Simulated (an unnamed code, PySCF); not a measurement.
The pair A = C2H4 (SMILES C=C) (first 6 atoms), B = PH3 (SMILES P); geometry from B3LYP-D3(BJ)/def2-TZVP.
(charge 0, multiplicity 1):
```tsv
atom	x (Å)	y (Å)	z (Å)
C	0.2795	0.5627	-0.1074
C	-0.0663	-0.6965	-0.3321
H	1.3027	0.8435	0.1097
H	-0.4466	1.3660	-0.1268
H	-1.0908	-0.9766	-0.5457
H	0.6603	-1.4997	-0.3091
P	-0.2673	0.2570	3.3228
H	-1.4615	-0.2742	2.7763
H	0.4880	-0.9072	3.0377
H	-0.5793	-0.1572	4.6458
```

Cores are frozen in the correlated methods. CBS: X⁻³ extrapolation of the correlation energy, Hartree–Fock from the larger set. MP2 and its Hartree–Fock in aug-cc-pV(T+d)Z are density fitted.

Programs: unnamed code (Gaussian basis) for Hartree–Fock, density functionals and correlated methods; PySCF for the dispersion terms. Each number belongs to the level named beside it.

The monomers are drawn apart, rigid, along the line of their centres of mass. Counterpoise-corrected interaction energies (kcal/mol):

| level | R = 4.983 Å | R = 6.378 Å |
|---|---|---|
| PBE/def2-TZVPPD | -0.2248 | -0.0398 |
| PBE-D3(BJ)/def2-TZVPPD | -0.4991 | -0.1051 |
| wB97M-V/def2-TZVPPD | -0.4018 | -0.0957 |
| MP2/CBS(aug-cc-pV(D+d)Z, aug-cc-pV(T+d)Z) + ΔCCSD(T)/aug-cc-pV(D+d)Z | -0.3979 | -0.0926 |

Question: R is the distance of the centres of mass. Find the local exponent m of E ∝ R⁻ᵐ between the two points.

Answer: 
m = ln(E₁/E₂)/ln(R₂/R₁): PBE/def2-TZVPPD 7.0; PBE-D3(BJ)/def2-TZVPPD 6.3; wB97M-V/def2-TZVPPD 5.8; MP2/CBS(aug-cc-pV(D+d)Z, aug-cc-pV(T+d)Z) + ΔCCSD(T)/aug-cc-pV(D+d)Z 5.9. For scale, two fixed dipoles give m = 3, dipole and quadrupole 4, quadrupoles 5, and dispersion or dipole-induced dipole 6 at long range; at these distances several terms mix, and what is left of overlap and damping shifts m, so it need not match one of them.

The unnamed code is a quantum-chemistry and plane-wave program.
